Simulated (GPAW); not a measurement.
# 2H-HfCl2 monolayer in an electric field, part 2 of 2

How does 2H-HfCl2 monolayer screen a perpendicular field?

GPAW 26.7.0; GPAW, PAW setups; layer in a repeated cell with vacuum, relaxation of atoms and in-plane cell (the session's first sound run).

So far. Step 5 (In a field): The dipole is now -0.0262 e Å, against -5.0e-4 in the run without a field.

## 7. Field on

The input, run.py:

```python
import json
import numpy as np
from ase import Atoms
from gpaw import GPAW, PW
from gpaw.external import ConstantElectricField

slab = Atoms(
    ['Cl', 'Hf', 'Cl'],
    positions=[
        [-0.00000, 1.93173, 8.00000],
        [0.00000, 0.00000, 9.73068],
        [-0.00000, 1.93173, 11.46136]],
    cell=[[3.34586, 0.0, 0.0], [-1.67293, 2.8976, 0.0], [0.0, 0.0, 19.4614]],
    pbc=[True, True, False])

slab.calc = GPAW(mode=PW(400), xc='PBE', kpts={'size': (9, 9, 1), 'gamma': True},
                 occupations={'name': 'fermi-dirac', 'width': 0.05}, nbands='160%',
                 convergence={'density': 1e-05}, maxiter=200,
                 poissonsolver={'dipolelayer': 'xy'},
                 external=ConstantElectricField(0.05, [0, 0, 1]),
                 symmetry={'tolerance': 1e-3}, txt='slab.txt')
result = {}
energy = slab.get_potential_energy()
fermi = slab.calc.get_fermi_level()
v = slab.calc.get_electrostatic_potential().mean((0, 1)) - fermi
n = slab.calc.get_pseudo_density().mean((0, 1))
L = slab.cell[2, 2]
z = np.arange(len(v)) * L / len(v)
low, high = slab.positions[:, 2].min(), slab.positions[:, 2].max()
below, above = np.interp([low - 5.8, high + 5.8], z, v)
slopes = [np.interp(x, z, np.gradient(v, z)) for x in (low - 5.8, high + 5.8)]
eps = np.array([[slab.calc.get_eigenvalues(k, s) for k in range(len(slab.calc.get_ibz_k_points()))]
                for s in range(slab.calc.get_number_of_spins())]) - fermi
top, bottom = eps[eps < 0].max(), eps[eps > 0].min()
dipole = slab.get_dipole_moment()[2]
print(f'energy {energy:.4f} eV, Fermi level {fermi:.4f} eV, dipole {dipole:.5f} e A')
print(f'potential 5.8 A off the faces, from the Fermi level: lower {below:.4f} eV, upper {above:.4f} eV')
print(f'slope of the potential there: lower {slopes[0]:.5f}, upper {slopes[1]:.5f} eV/A')
print(f'nearest levels on the mesh: {top:.4f} and {bottom:.4f} eV')
print('magnetic moment', round(slab.get_magnetic_moment(), 3))
result.update(energy=energy, fermi=fermi, dipole=dipole, below=below, above=above, slopes=slopes, edges=[top, bottom],
              z=z.tolist(), v=v.tolist(), n=n.tolist(), positions=slab.positions.tolist(),
              forces=slab.get_forces(apply_constraint=False).tolist(), moments=slab.get_magnetic_moments().tolist())
json.dump(result, open('result.json', 'w'))
```

Command:

```console
$ OMP_NUM_THREADS=1 OPENBLAS_NUM_THREADS=1 python run.py
```

It took 48 s on 1 thread of Intel Xeon Platinum 8259CL at 2.50GHz (Skylake/Cascade Lake), shared host; peak memory 0.25 GiB.

The electrostatic potential energy of an electron (without an applied field's), less the Fermi level, planar mean by z:

```csv
z (Å),"electrostatic potential energy of an electron (without an applied field's), less the Fermi level, planar mean (eV)"
0,3.26
1,3.38
2,3.38
3,3.38
4,3.38
5,3.38
6,3.32
7,1.80
8,-18.7
9,-7.56
10,-18.1
11,-8.45
12,-4.09
13,2.88
14,3.12
15,3.13
16,3.14
17,3.14
18,3.14
19,3.14
```

## 8. Field on

Changes to run.py since step 7:

```diff
@@ -19,3 +19,3 @@
                  poissonsolver={'dipolelayer': 'xy'},
-                 external=ConstantElectricField(0.05, [0, 0, 1]),
+                 external=ConstantElectricField(0.1, [0, 0, 1]),
                  symmetry={'tolerance': 1e-3}, txt='slab.txt')
```

Wall time 47 s (1 thread); peak memory 0.25 GiB.

The dipole is now 0.0262 e Å, against -5.0e-4 in the run without a field.

## 9. Field on

Changes to run.py since step 8:

```diff
@@ -19,3 +19,3 @@
                  poissonsolver={'dipolelayer': 'xy'},
-                 external=ConstantElectricField(0.1, [0, 0, 1]),
+                 external=ConstantElectricField(0.2, [0, 0, 1]),
                  symmetry={'tolerance': 1e-3}, txt='slab.txt')
```

Run time: 50 s. Hardware: 1 thread; peak memory 0.25 GiB.

The dipole is now 0.0524 e Å, against -5.0e-4 in the run without a field.

## 10. Field on

Changes to run.py since step 9:

```diff
@@ -19,3 +19,3 @@
                  poissonsolver={'dipolelayer': 'xy'},
-                 external=ConstantElectricField(0.2, [0, 0, 1]),
+                 external=ConstantElectricField(0.3, [0, 0, 1]),
                  symmetry={'tolerance': 1e-3}, txt='slab.txt')
```

The job ended after 49 s (1 thread; peak memory 0.25 GiB).

The dipole is now 0.0786 e Å, against -5.0e-4 in the run without a field.

## 11. The series

The members are put on one axis.

This step: induced dipole against applied field (GPAW 26.7.0).

The dipole along the normal by field:

```
field (V/Å)  dipole along the normal (e·Å)
     -0.200                        -0.0524
     -0.100                        -0.0262
     -0.050                        -0.0131
      0.000                        -5.0e-4
      0.050                         0.0131
      0.100                         0.0262
      0.200                         0.0524
      0.300                         0.0786
```

## 12. Outcome

* work function, upper and lower face (Fermi level placed in the gap by the smearing): 3.261 and 3.253 eV
* ionisation energy from the upper face (highest filled level on the mesh): 3.73 eV
* electron affinity from the upper face (lowest empty Kohn-Sham level on the mesh): 2.73 eV
* dipole along the normal: -5.0e-4 e Å
* induced dipole per field: 0.262 e Å per V/Å
* out-of-plane polarisability per area, α/(ε0 A): 4.89 Å

In words: The field induces 0.262 e Å per V/Å, a polarisable thickness α/(ε0 A) of 4.89 Å beside 3.46 Å between the outermost nuclei. A perfect conductor would give the distance between its two image planes; a dielectric of thickness t gives t(1 - 1/ε). The levels nearest the Fermi level on the mesh lie 0.998 eV apart, so the slab is gapped there: the smearing puts the Fermi level inside the gap, and from either face the ionisation energy is the work function plus 0.47 eV. Both are Kohn-Sham levels on the mesh, and semilocal gaps are too small, so the affinity tends to come out too large and the ionisation energy too small. The induced dipole is linear in the field over this range. The starting lattice was a guess from atomic radii; the relaxation moved it by -6 %. With elements this heavy, spin-orbit coupling can move band edges by tenths of an eV. The small printed dipole stands for a step of 9.4 meV from the lower to the upper face, and the probes find 8.3 meV; values this small are near the numerical noise of both. The layer's cell and atoms come from the relaxation; spin-orbit coupling and temperature are left out.

[Logs are printed without paths, hosts, clocks, repeated set-up lines and the standing remarks that a program may print on its own settings, such as how far it seeks lower states.]

[Hosts, paths, dates, database ids (printed as entryN), source tags and the programs' standing remarks are cut or masked in the printed files.]
